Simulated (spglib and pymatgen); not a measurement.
# RbTcO₄: one structure

The cell below is in an arbitrary setting: basis, origin, orientation and order of atoms are not standard.

```
RbTcO4
1.0
    2.02363     5.15173    -5.47925
   -0.73668    12.38656    -4.64529
    2.94786     7.20742    -0.14436
O Rb Tc
8 2 2
Direct
  0.72188   0.20039   0.66031
  0.15550   0.23944   0.44399
  0.43820   0.62542   0.59393
  0.93820   0.02312   0.09393
  0.87182   0.66447   0.37761
  0.65550   0.84174   0.94399
  0.22188   0.09809   0.16031
  0.37182   0.76677   0.87761
  0.04685   0.55743   0.76896
  0.54685   0.30743   0.26896
  0.04685   0.05743   0.76896
  0.54685   0.80743   0.26896
```

**Question.** Find the space group, the conventional cell and the occupied Wyckoff positions.

**Answer.** Tetragonal, point group 4/m, Pearson symbol tI24; the primitive cell holds 12 atoms. Sites, in one of the equivalent choices of origin:

Space group I4₁/a, origin choice 1 (No. 88); a = 5.791 Å, b = 5.791 Å, c = 13.249 Å, α = 90.00°, β = 90.00°, γ = 90.00°

```json
[
 {"atom": "Rb", "site": "4a", "symmetry": "-4..", "x": "0.0000", "y": "0.0000", "z": "0.0000"},
 {"atom": "Tc", "site": "4b", "symmetry": "-4..", "x": "0.0000", "y": "0.0000", "z": "0.5000"},
 {"atom": "O", "site": "16f", "symmetry": "1", "x": "0.2832", "y": "0.3918", "z": "0.0738"}
]
```

Coordinates from mp-975115 of the Materials Project (computed, not measured). (spglib and pymatgen; tolerance 0.01 Å.)
